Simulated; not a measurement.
Output of an unnamed-code run (abridged):

```
WARN dft: RAYON_NUM_THREADS=1 ignored (pool sized by the plan → 1); use --threads N
Pseudopotentials: kind: paw
Pseudopotential: Sn, paw, valence charge 14
Pseudopotential: Hg, paw, valence charge 20
Pseudopotential: F, paw, valence charge 7
Crystal: 8 atoms, lattice volume = 122.610 Å³
Basis set: ecut = 420 eV, 2399 PW (Γ), exchange–correlation on 80×80×80 points (8 copies of the dense FFT grid, shifted against one another)
Bands: 46, of which v1, the nominal top of the filled ones, is band 38 counted from 1 (37 counted from 0)
Symmetry: 3 space group operations
Space group: R3 (ITA 146), of the structure as read, at distance tolerance 5.0e-5 Å
k-points: 14 of 64 (time reversal used)
PAW frozen core: Sn, regenerated for the run's functional, and the local potential with it
PAW frozen core: Hg, regenerated for the run's functional, and the local potential with it
PAW frozen core: F, regenerated for the run's functional, and the local potential with it
Initial density: superposition of atomic densities (neutral atoms: chi_scale 0, normalization atom), corrected by the library's trained network
Initial wavefunctions: pseudopotential atomic-orbital guess
Eigensolver: davidson
Functional: x = pbesol(κ = 0.804, μ = 0.12345679012345678), c = pbesol(β = 0.046)
SCF iter   1: F=—  HF=-24420.230663 eV  |F-HF|=—  |Δ(HF+E_count)|=         —  Δρ=1.38e-2  dr2=1.46e-1  ethr=1.77e-3  ⟨swp⟩=4.8  Hψ=2192  notcnv=0  defer=84
all-band conjugate gradients solve this SCF's bands
preconditioner: auto → Resta (q_TF=auto, 2.519 Å⁻¹)
SCF iter   2: F=—  HF=-24420.192055 eV  |F-HF|=—  |Δ(HF+E_count)|=   3.86e-2  Δρ=2.44e-3  dr2=3.18e-3  ethr=1.93e-4  ⟨swp⟩=2.1  Hψ=1191  notcnv=0  defer=84
SCF iter   3: F=—  HF=-24420.191569 eV  |F-HF|=—  |Δ(HF+E_count)|=   4.87e-4  Δρ=9.40e-4  dr2=7.39e-4  ethr=4.19e-6  ⟨swp⟩=2.0  Hψ=1028  notcnv=0  defer=84
SCF iter   4: F=—  HF=-24420.191683 eV  |F-HF|=—  |Δ(HF+E_count)|=   1.14e-4  Δρ=3.05e-4  dr2=9.32e-5  ethr=9.72e-7  ⟨swp⟩=2.0  Hψ=1080  notcnv=0  defer=84
SCF iter   5: F=—  HF=-24420.191726 eV  |F-HF|=—  |Δ(HF+E_count)|=   4.34e-5  Δρ=1.40e-4  dr2=1.82e-5  ethr=1.23e-7  ⟨swp⟩=2.0  Hψ=930  notcnv=0  defer=53
SCF iter   6: F=—  HF=-24420.191728 eV  |F-HF|=—  |Δ(HF+E_count)|=   1.38e-6  Δρ=3.71e-5  dr2=1.97e-6  ethr=2.39e-8  ⟨swp⟩=2.0  Hψ=930  notcnv=0  defer=59
SCF iter   7: F=—  HF=-24420.191730 eV  |F-HF|=—  |Δ(HF+E_count)|=   2.55e-6  Δρ=8.75e-6  dr2=1.51e-7  ethr=2.60e-9  ⟨swp⟩=2.0  Hψ=910  notcnv=0  defer=70
SCF iter   8: F=-24420.191730 eV  HF=-24420.191730 eV  |F-HF|=2.52e-8  |Δ(HF+E_count)|=   2.38e-7  Δρ=2.59e-6  dr2=1.11e-8  ethr=1.32e-10  ⟨swp⟩=11.4  Hψ=3076  notcnv=0
SCF 1 converged in 8 iterations: F = -24420.191730 eV  dr2 = 1.11e-8
SCF converged after 8 iterations
Free energy (F): -24420.191730 eV
Harris-Foulkes:  -24420.191730 eV  (|F-HF|=2.52e-8)
Internal energy: -24420.191730 eV  (E = F + TS)
E sigma→0 (E₀):  -24420.191730 eV
Fermi energy:    2.551801 eV
--- Per-component energies (eV) ---
  E_band       = -925.028549
  E_kinetic    = 2020.579718
  E_local      = -8161.649304  (includes V_loc(G=0)·N_el)
  E_nonlocal   = 497.267999
  E_hartree    = 3442.154224
  E_xc         = -1059.365972
  E_vxc        = -954.089677  (∫ρ·V_xc dr)
  E_paw        = -15040.715401  (= ΣΔE_a)
  E_vpaw       = -1211.455724  (= ΣTr[D̂ρ^β])
  E_aug_tail   = 0.013386  (compensation charges beyond the density's cutoff)
  E_ewald      = -6119.344527
  E_core_change = 0.868147  (= ΣΔE_core)
  E_smearing   = -0.000000  (= −TS)
  E_closure    = -0.000000  (closes the sum)
  Σ components = -24420.191730   (vs F -24420.191730, Δ=0.00e0)
--- Forces (eV/Å), atoms counted from 1 ---
  atom   1  Sn     0.00000000    -0.00000005    -1.52927725
  atom   2  Hg     0.00000000     0.00000001     0.28880930
  atom   3  F     -0.04348183     0.24344258     0.22019310
  atom   4  F     -0.25610692     0.17071997     0.19329912
  atom   5  F     -0.18908654    -0.15937765     0.22019312
  atom   6  F     -0.01979437    -0.30715508     0.19329914
  atom   7  F      0.23256837    -0.08406491     0.22019311
  atom   8  F      0.27590129     0.13643512     0.19329912
  max |Σ_I F_I| component: 8.76e-6 eV/Å
--- Stress (GPa, compression-positive) ---
       -0.912529      -0.000001       0.000000
        0.000001      -0.912529      -0.000000
       -0.000000      -0.000000      -1.616391
  P = ⅓ Tr σ = -1.1471 GPa (-11.471 kbar)
  The stress holds the Pulay correction. Without it, at fixed plane waves, as pw.x and ABINIT print it: P = -1.8418 GPa
--- Band table (eV; the first three rows and the last of 14) ---
  k-point 0: bands = ["-108.5298", "-57.0110", "-57.0110", "-57.0047", "-18.8201", "-18.8201", "-18.5924", "-17.8551", "-17.7599", "-17.7599", "-16.2387", "-16.2387", "-16.2214", "-15.1838", "-15.1838", "-3.7187", "-1.6760", "-1.6760", "-1.2373", [...]
  k-point 1: bands = ["-108.5298", "-57.0110", "-57.0110", "-57.0047", "-18.8234", "-18.8201", "-18.5240", "-17.8641", "-17.8039", "-17.7856", "-16.2387", "-16.2382", "-16.2207", "-15.1818", "-15.1793", "-3.5946", "-2.0252", "-1.9142", "-1.5879", [...]
  k-point 2: bands = ["-108.5298", "-57.0110", "-57.0110", "-57.0048", "-18.8253", "-18.8201", "-18.4418", "-17.9163", "-17.8202", "-17.8109", "-16.2387", "-16.2379", "-16.2201", "-15.1799", "-15.1749", "-3.4259", "-2.2155", "-2.0664", "-1.9096", [...]
  k-point 13: bands = ["-108.5298", "-57.0110", "-57.0110", "-57.0048", "-18.8040", "-18.8040", "-18.5208", "-17.9393", "-17.7901", "-17.7901", "-16.2386", "-16.2386", "-16.2216", "-15.1648", "-15.1648", "-3.3345", "-2.2731", "-2.2731", "-1.6216", [...]
```

The structure:

```xyz
8
Lattice="2.6280 1.5173 5.1250 -2.6280 1.5173 5.1250 0.0000 -3.0345 5.1250" Properties=species:S:1:pos:R:3 pbc="T T T"
Sn     0.0000     0.0000     0.0500
Hg     0.0000     0.0000     7.6874
F     -0.8344    -1.6513     6.2907
F      0.8344     1.6513     9.0842
F      1.8473     0.1030     6.2907
F     -1.8473    -0.1030     9.0842
F     -1.0129     1.5483     6.2907
F      1.0129    -1.5483     9.0842
```

Reconstruct the input of this run.

Other spellings and defaults could give the same log, and not every line can be read from it. The input that was run (DFT, PBEsol, plane waves, default PAW files made with PBE):

Input for the unnamed code:
```yaml
crystal:
  lattice:
    - [2.62798000, 1.51726500, 5.12496000]
    - [-2.62798000, 1.51726500, 5.12496000]
    - [0.00000000, -3.03452900, 5.12496000]
  atoms:
    - { symbol: Sn, position_ang: [-0.00000000, 0.00000000, 0.04999911] }
    - { symbol: Hg, position_ang: [0.00000000, 0.00000050, 7.68744000] }
    - { symbol: F, position_ang: [-0.83443621, -1.65132976, 6.29068340] }
    - { symbol: F, position_ang: [0.83443621, 1.65133076, 9.08419660] }
    - { symbol: F, position_ang: [1.84731226, 0.10302268, 6.29068340] }
    - { symbol: F, position_ang: [-1.84731226, -0.10302168, 9.08419660] }
    - { symbol: F, position_ang: [-1.01287605, 1.54830831, 6.29068340] }
    - { symbol: F, position_ang: [1.01287605, -1.54830731, 9.08419660] }
basis:
  ecutwfc: 420.0
kpoints:
  mp_grid: { grid: [4, 4, 4] }
hamiltonian:
  xc: pbesol
  pseudopotentials: { kind: paw }
scf:
  occupations: { method: fixed }
output:
  forces: true
  eigenvalues: true
  stress: true
```

The starting cell comes from a database of computed structures (which also holds hypothetical and non-ambient phases and stackings), without a prior relaxation at this level. Its lattice was rescaled by up to half a per cent. One atom was moved a little off its site on purpose. Spin-orbit coupling is off. Forces in this geometry exceed 1 eV/Å. The unnamed code's pressure includes its estimate of the finite-basis (Pulay) stress. Without the estimate this run gives -1.84 GPa.

The unnamed code is a program for electronic structure.
